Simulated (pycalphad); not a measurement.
An equivalent pycalphad script:

```python
from pycalphad import Database, equilibrium, calculate, variables as v
import numpy as np
db = Database('COST507.tdb')
comps = ['AL', 'SN', 'VA']
phases = ['BCT_A5', 'FCC_A1', 'LIQUID']
eq = equilibrium(db, comps, phases, {v.X('SN'): 0.0135, v.T: np.arange(1100, 349, -20), v.P: 101325, v.N: 1}, output=['HM', 'SM'])
```

Source of the numbers: pycalphad with the COST 507 light-alloy database (1999); pressure 1 atm. These are 1990s assessments: newer ones move some temperatures and phases. Phase fractions are per mole of atoms.

Results at three of the temperatures:

```
T = 900.00 K, P = 101325 Pa, N = 1 mol of atoms
G = -36338 J/mol, H = 19301 J/mol, S = 61.82 J/(mol K)  (SER reference)
chemical potentials (J/mol): Al -35873, Sn -70325
phase             fraction      x(Al)      x(Sn)
FCC_A1              0.8118     0.9985     0.0015
LIQUID              0.1882     0.9349     0.0651
```

```
T = 780.00 K, P = 101325 Pa, N = 1 mol of atoms
G = -29411 J/mol, H = 13471 J/mol, S = 54.98 J/(mol K)  (SER reference)
chemical potentials (J/mol): Al -29090, Sn -52911
phase             fraction      x(Al)      x(Sn)
FCC_A1              0.9831     0.9986     0.0014
LIQUID              0.0169     0.2817     0.7183
```

```
T = 380.00 K, P = 101325 Pa, N = 1 mol of atoms
G = -11127 J/mol, H = 2045 J/mol, S = 34.66 J/(mol K)  (SER reference)
chemical potentials (J/mol): Al -11009, Sn -19736
phase             fraction      x(Al)      x(Sn)
FCC_A1              0.9865     1.0000   7.87e-07
BCT_A5              0.0135     0.0015     0.9985
```

Changes of the phase set, refined by bisection:

```
T (K)  phases above    phases below
-----  ------------  --------------
925.1        liquid    fcc + liquid
502.4  fcc + liquid  bct (Sn) + fcc
```

FCC_A1 is fcc; BCT_A5 is bct (Sn).
